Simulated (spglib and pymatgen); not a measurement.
Space group P-3m1 (No. 164); a = 4.320 Å, b = 4.320 Å, c = 6.999 Å, α = 90.00°, β = 90.00°, γ = 120.00°

```
atom  site  symmetry       x       y       z
----  ----  --------  ------  ------  ------
Tm      1a      -3m.  0.0000  0.0000  0.0000
Ag      1b      -3m.  0.0000  0.0000  0.5000
Te      2d       3m.  0.3333  0.6667  0.2514
```

Task: Decompose the zone-centre vibrations into irreducible representations and say which are IR or Raman active.

Result: Point group -3m, 4 atoms in the primitive cell, 12 modes. Γ = A1g + Eg + 3A2u + 3Eu. Acoustic: A2u + Eu. IR active: 2A2u + 2Eu. Raman active: A1g + Eg. Silent: none. (Labels as in phonopy's character tables, standard setting.)

The structure is the DFT-relaxed one (GGA, GGA+U or r2SCAN) of Materials Project entry mp-12953. Worked out with spglib and pymatgen to 0.01 Å.
